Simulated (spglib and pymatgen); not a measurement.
## GaBO$_{3}$ structure problem

```cif
data_B6Ga6O18
_chemical_formula_sum 'Ga6 B6 O18'
_space_group_name_H-M_alt 'R-3c :H'
_space_group_IT_number 167
_space_group_name_Hall '-R 3 2"c'
_cell_length_a 4.57636
_cell_length_b 4.57636
_cell_length_c 14.21380
_cell_angle_alpha 90.000
_cell_angle_beta 90.000
_cell_angle_gamma 120.000
loop_
_atom_site_label
_atom_site_type_symbol
_atom_site_symmetry_multiplicity
_atom_site_Wyckoff_symbol
_atom_site_fract_x
_atom_site_fract_y
_atom_site_fract_z
_atom_site_occupancy
Ga1 Ga 6 b 0.00000 0.00000 0.00000 1
B1 B 6 a 0.00000 0.00000 0.25000 1
O1 O 18 e 0.30111 0.30111 0.75000 1
```

Q: List the strongest reflections for Cu Kα radiation (λ = 1.54184 Å).

A: Simulated powder pattern, Cu Kα, λ = 1.54184 Å (kinematic, ideal powder, no thermal factors, no anomalous dispersion; the 30 strongest lines at most, above 1 %, up to 2θ = 90°):

```
2θ (°)  d (Å)  I/Imax (%)                    hkl
------  -----  ----------  ---------------------
25.74   3.461          88             (0 1 -1 2)
33.88   2.646         100             (1 0 -1 4)
39.38   2.288          29             (1 1 -2 0)
43.94   2.060          19             (1 1 -2 3)
47.64   1.909          28             (2 0 -2 2)
52.90   1.731          18             (0 2 -2 4)
55.86   1.646          45             (1 1 -2 6)
56.78   1.621          21             (0 1 -1 8)
63.46   1.466          20             (1 2 -3 2)
67.90   1.380          19             (2 1 -3 4)
70.37   1.338         5.6            (1 0 -1 10)
71.29   1.323         7.4             (2 0 -2 8)
71.40   1.321          18             (3 0 -3 0)
72.76   1.300         2.5             (1 1 -2 9)
81.21   1.184         4.3             (0 0 0 12)
83.74   1.155         4.8            (0 2 -2 10)
83.85   1.154         2.3  (3 0 -3 6)+(0 3 -3 6)
84.62   1.145          10             (1 2 -3 8)
84.73   1.144         3.6             (2 2 -4 0)
```

Structure: Materials Project mp-1078259, relaxed with DFT. (spglib and pymatgen; tolerance 0.01 Å.)
